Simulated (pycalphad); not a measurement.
An equivalent pycalphad script:

```python
from pycalphad import Database, equilibrium, calculate, variables as v
import numpy as np
db = Database('COST507.tdb')
comps = ['W', 'AL', 'VA']
phases = ['AL12W', 'AL2W', 'AL4W', 'AL5W', 'AL77W23', 'AL7W3', 'BCC_A2', 'FCC_A1', 'LIQUID']
eq = equilibrium(db, comps, phases, {v.X('AL'): 0.0561, v.T: np.arange(3050, 499, -50), v.P: 101325, v.N: 1}, output=['HM', 'SM'])
```

CALPHAD calculation (pycalphad, COST 507 light-alloy database (1999)), 1 atm. No gas phase is included, though pure Al would boil below 3050 K. The database dates from 1999; later assessments differ in places, in temperatures and in the compounds included. Amounts are mole fractions of atoms. Diffusion is slow at the low end, where real alloys seldom reach equilibrium.

Results at three of the temperatures:

```
T = 3050.00 K, P = 101325 Pa, N = 1 mol of atoms
G = -218857 J/mol, H = 85897 J/mol, S = 99.92 J/(mol K)  (SER reference)
chemical potentials (J/mol): W -217402, Al -243339
phase             fraction       x(W)      x(Al)
BCC_A2              0.9791     0.9546     0.0454
LIQUID              0.0209     0.4426     0.5574
```

```
T = 2200.00 K, P = 101325 Pa, N = 1 mol of atoms
G = -139047 J/mol, H = 53977 J/mol, S = 87.74 J/(mol K)  (SER reference)
chemical potentials (J/mol): W -138095, Al -155064
phase             fraction       x(W)      x(Al)
BCC_A2              1.0000     0.9439     0.0561
```

```
T = 2000.00 K, P = 101325 Pa, N = 1 mol of atoms
G = -121807 J/mol, H = 47454 J/mol, S = 84.63 J/(mol K)  (SER reference)
chemical potentials (J/mol): W -120929, Al -136583
phase             fraction       x(W)      x(Al)
BCC_A2              1.0000     0.9439     0.0561
```

Changes of the phase set, refined by bisection:

```
T (K)      phases above   phases below
------  ---------------  -------------
2641.4  BCC_A2 + LIQUID         BCC_A2
810.5            BCC_A2  AL4W + BCC_A2
```

Database names, with the compositions (at.%) that they take in these runs: AL4W: Al 80 W 20. BCC_A2 is bcc.
